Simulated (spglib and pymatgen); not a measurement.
SnPHO5 structure problem

Space group P-1 (No. 2); a = 5.3572 Å, b = 5.3592 Å, c = 7.5778 Å, α = 106.24°, β = 108.17°, γ = 98.67°

```csv
atom,site,symmetry,x,y,z
Sn,1h,-1,0.5000,0.5000,0.5000
Sn,1a,-1,0.0000,0.0000,0.0000
H,2i,1,0.6558,0.0226,0.6864
P,2i,1,0.0947,0.4299,0.7619
O,2i,1,0.3431,0.1319,0.2649
O,2i,1,0.2240,0.6753,0.3493
O,2i,1,0.2330,0.3485,0.6121
O,2i,1,0.1765,0.2926,0.9168
O,2i,1,0.8202,0.2612,0.1386
```

Problem. Compute the powder pattern for Cu Kα radiation (λ = 1.54184 Å).

Solution. Simulated powder pattern, Cu Kα, λ = 1.54184 Å (kinematic, ideal powder, no thermal factors, no anomalous dispersion; the 30 strongest lines at most, above 1 %, up to 2θ = 90°):

| 2θ (°) | d (Å) | I/Imax (%) | hkl |
|---|---|---|---|
| 17.86 | 4.967 | 14 | (010) |
| 17.93 | 4.947 | 100 | (-1 0 1) |
| 18.05 | 4.914 | 11 | (100) |
| 18.12 | 4.895 | 84 | (0 -1 1) |
| 21.87 | 4.063 | 48 | (1 -1 0) |
| 25.70 | 3.466 | 67 | (011) |
| 26.11 | 3.413 | 73 | (101) |
| 26.41 | 3.375 | 16 | (002) |
| 28.70 | 3.111 | 11 | (110) |
| 28.88 | 3.092 | 60 | (1 1 -2) |
| 34.13 | 2.627 | 34 | (-1 1 2) |
| 34.96 | 2.566 | 34 | (1 -1 2) |
| 36.06 | 2.491 | 21 | (-2 1 1) |
| 36.17 | 2.484 | 12 | (020) |
| 36.35 | 2.471 | 20 | (1 -2 1) |
| 37.72 | 2.385 | 11 | (0 -1 3) |
| 40.78 | 2.213 | 17 | (1 2 -1) |
| 40.88 | 2.208 | 16 | (2 1 -1) |
| 41.34 | 2.184 | 11 | (2 -1 1) |
| 44.60 | 2.032 | 11 | (2 -2 0) |
| 45.27 | 2.003 | 15 | (2 1 -3) |
| 45.52 | 1.993 | 13 | (1 2 -3) |
| 47.93 | 1.898 | 12 | (112) |
| 53.16 | 1.723 | 12 | (-2 0 4) |
| 53.60 | 1.710 | 11 | (1 -3 0) |
| 53.72 | 1.706 | 12 | (202)+(-3 1 2) |
| 54.04 | 1.697 | 13 | (0 -2 4) |
| 54.20 | 1.692 | 11 | (3 -1 0) |
| 55.75 | 1.649 | 11 | (-3 0 3) |
| 59.42 | 1.555 | 11 | (220) |

The structure is the DFT-relaxed one (GGA, GGA+U or r2SCAN) of Materials Project entry mp-775543. Analysis: spglib and pymatgen, 0.01 Å.
